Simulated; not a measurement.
C₇H₁₁O₂, doublet, at a GFN2-xTB geometry. Base run: PBE/STO-3G.

Input for the program:
Input for the program:
```yaml
crystal:
  periodic: [false, false, false]
  atoms:
    - {symbol: C, position_ang: [-2.16952056, -0.96371238, 0.07569488]}
    - {symbol: C, position_ang: [-1.25439969, 0.27222208, 0.18296405]}
    - {symbol: C, position_ang: [-1.54327689, 1.00334319, 1.50898963]}
    - {symbol: C, position_ang: [-1.58299122, 1.21910886, -0.97253139]}
    - {symbol: C, position_ang: [0.18526337, -0.16518489, 0.15311614]}
    - {symbol: O, position_ang: [0.63958026, -1.02179992, 1.13698647]}
    - {symbol: C, position_ang: [1.13483401, 0.21623438, -0.80453195]}
    - {symbol: C, position_ang: [2.39937829, -0.17981805, -0.82337117]}
    - {symbol: O, position_ang: [3.52317864, -0.50335577, -0.87960940]}
    - {symbol: H, position_ang: [-3.21338014, -0.65910296, 0.09842768]}
    - {symbol: H, position_ang: [-1.98130486, -1.48850574, -0.85819613]}
    - {symbol: H, position_ang: [-2.00572333, -1.66105997, 0.89543191]}
    - {symbol: H, position_ang: [-0.90692985, 1.88084708, 1.59864473]}
    - {symbol: H, position_ang: [-1.36368815, 0.36446254, 2.37198138]}
    - {symbol: H, position_ang: [-2.58227117, 1.32346200, 1.54023902]}
    - {symbol: H, position_ang: [-1.42368423, 0.73250252, -1.93159492]}
    - {symbol: H, position_ang: [-0.97587916, 2.11955417, -0.92186767]}
    - {symbol: H, position_ang: [-2.62843824, 1.51399166, -0.91415755]}
    - {symbol: H, position_ang: [-0.08361825, -1.22081330, 1.74040083]}
    - {symbol: H, position_ang: [0.84712260, 0.88274860, -1.60030702]}
basis:
  gaussian:
    orbitals: STO-3G
hamiltonian:
  xc: pbe
magnetization: {spin_polarized: true, initial_magnetization: 1}
```

The base run was repeated with changes; each row names its change, and settings that it needs were set with it.

```
change                                                           ΔE vs base (µEh)
---------------------------------------------------------------  ----------------
base                                                                          0.0
accuracy = high                                                               6.2
final_grid = 6, 12, 29                                                      -31.3
point_charge = charge:1.0 position_ang:-7.2825, 3.4979, 1.3328               2158
forces = on                                                                   0.0
final_grid = 10, 20, 41                                                       0.8
lower_state_search = light                                                    0.0
lower_state_search = full                                                     0.0
final_grid = 14, 28, 59                                                       2.4
point_charge = charge:-1.0 position_ang:-3.0766, -5.987, 3.5079             -3625
nuclear_model = gaussian                                                     31.5
```
